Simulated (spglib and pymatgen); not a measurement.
Space group Pnma (No. 62); a = 11.1117 Å, b = 7.5122 Å, c = 5.3746 Å, α = β = γ = 90.00°

| atom | site | symmetry | x | y | z |
|---|---|---|---|---|---|
| Ca | 4c | .m. | 0.0419 | 0.2500 | 0.5411 |
| Ta | 8d | 1 | 0.1412 | 0.5058 | 0.0376 |
| O | 4c | .m. | 0.1219 | 0.7500 | 0.1637 |
| O | 4c | .m. | 0.1446 | 0.2500 | 0.9480 |
| O | 8d | 1 | 0.2124 | 0.0611 | 0.3696 |
| O | 8d | 1 | 0.4760 | 0.0408 | 0.2710 |

Q: Expand the sites to the full conventional cell.

A: 36 atoms, in fractional coordinates:

| atom | x | y | z |
|---|---|---|---|
| Ca | 0.0419 | 0.2500 | 0.5411 |
| Ca | 0.4581 | 0.7500 | 0.0411 |
| Ca | 0.5419 | 0.2500 | 0.9589 |
| Ca | 0.9581 | 0.7500 | 0.4589 |
| Ta | 0.1412 | 0.5058 | 0.0376 |
| Ta | 0.1412 | 0.9942 | 0.0376 |
| Ta | 0.3588 | 0.0058 | 0.5376 |
| Ta | 0.3588 | 0.4942 | 0.5376 |
| Ta | 0.6412 | 0.5058 | 0.4624 |
| Ta | 0.6412 | 0.9942 | 0.4624 |
| Ta | 0.8588 | 0.0058 | 0.9624 |
| Ta | 0.8588 | 0.4942 | 0.9624 |
| O | 0.1219 | 0.7500 | 0.1637 |
| O | 0.3781 | 0.2500 | 0.6637 |
| O | 0.6219 | 0.7500 | 0.3363 |
| O | 0.8781 | 0.2500 | 0.8363 |
| O | 0.1446 | 0.2500 | 0.9480 |
| O | 0.3554 | 0.7500 | 0.4480 |
| O | 0.6446 | 0.2500 | 0.5520 |
| O | 0.8554 | 0.7500 | 0.0520 |
| O | 0.2124 | 0.0611 | 0.3696 |
| O | 0.2124 | 0.4389 | 0.3696 |
| O | 0.2876 | 0.5611 | 0.8696 |
| O | 0.2876 | 0.9389 | 0.8696 |
| O | 0.7124 | 0.0611 | 0.1304 |
| O | 0.7124 | 0.4389 | 0.1304 |
| O | 0.7876 | 0.5611 | 0.6304 |
| O | 0.7876 | 0.9389 | 0.6304 |
| O | 0.0240 | 0.5408 | 0.7710 |
| O | 0.0240 | 0.9592 | 0.7710 |
| O | 0.4760 | 0.0408 | 0.2710 |
| O | 0.4760 | 0.4592 | 0.2710 |
| O | 0.5240 | 0.5408 | 0.7290 |
| O | 0.5240 | 0.9592 | 0.7290 |
| O | 0.9760 | 0.0408 | 0.2290 |
| O | 0.9760 | 0.4592 | 0.2290 |

Structure: Materials Project mp-18229, relaxed with DFT. Analysis: spglib and pymatgen, 0.01 Å.
